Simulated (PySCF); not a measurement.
Gas-phase reaction: Ge₂H₆ + H₂ → 2 GeH₄

Method: PySCF energies plus ideal-gas RRHO corrections (1 bar). † marks an energy on the PBE0/def2-TZVP geometry and frequencies; other levels use their own. CCSD(T) freezes the core. 6-31G* has spherical d functions here. All species are closed-shell singlets. B3LYP is the form with VWN-RPA correlation. Ge: all electrons, no relativistic terms. CCSD(T) isn't extrapolated to the basis-set limit; its ΔH°(298 K) is -2.5 kJ in def2-SVP and 13.0 kJ in def2-TZVPP. The harmonic model lacks anharmonicity and excited electronic states, which grow with temperature; levels with a mode under 35 cm⁻¹ are left out. Internal rotation in Ge₂H₆ is treated as a harmonic vibration of one conformer, which makes the entropy rough.

ΔH° and ΔS° at 298 K: B3LYP/6-31G* 11 kJ, 4 J/K; B3LYP/def2-TZVP† 8 kJ, 4 J/K; BLYP/def2-TZVP† 11 kJ, 4 J/K; CCSD(T)/def2-SVP† -2 kJ, 4 J/K; HF/6-31G* -9 kJ, 6 J/K.

Problem. With the heat capacities included, give log10 K (1 bar) at 500, 600, 1000, 1800, 2000 K from B3LYP/6-31G*, B3LYP/def2-TZVP†, BLYP/def2-TZVP†, CCSD(T)/def2-SVP†, HF/6-31G*.

Solution. 
```csv
T (K),B3LYP/6-31G*,B3LYP/def2-TZVP†,BLYP/def2-TZVP†,CCSD(T)/def2-SVP†,HF/6-31G*
500,-1.1,-0.8,-1.1,0.3,1.1
600,-1.0,-0.7,-1.0,0.2,0.8
1000,-0.9,-0.7,-0.9,-0.2,0.2
1800,-1.0,-0.8,-0.9,-0.5,-0.3
2000,-1.0,-0.9,-0.9,-0.6,-0.4
```
